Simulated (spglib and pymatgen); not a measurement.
Sm3SiAgS7: hexagonal, a = 10.1899 Å, b = 10.1899 Å, c = 5.7570 Å, α = 90.00°, β = 90.00°, γ = 120.00°.

Compute d for (2 -1 2) and (1 -2 2) and their interplanar angle.

d(2 -1 2) = 2.506 Å, d(1 -2 2) = 2.506 Å, angle between normals 28.5°; both lie in the zone [2 -2 -3].

Compute d for (3 0 -2) and (2 3 -1) and their interplanar angle.

d(3 0 -2) = 2.057 Å, d(2 3 -1) = 1.910 Å, angle between normals 39.9°; both lie in the zone [6 -1 9].

Give the spacings of the planes (3 -1 2) and (-2 0 3) and the angle between them.

d(3 -1 2) = 2.179 Å, d(-2 0 3) = 1.760 Å, angle between normals 63.4°; both lie in the zone [-3 -13 -2].

Structure: Materials Project mp-863032, relaxed with DFT. Analysis: spglib and pymatgen, 0.01 Å.
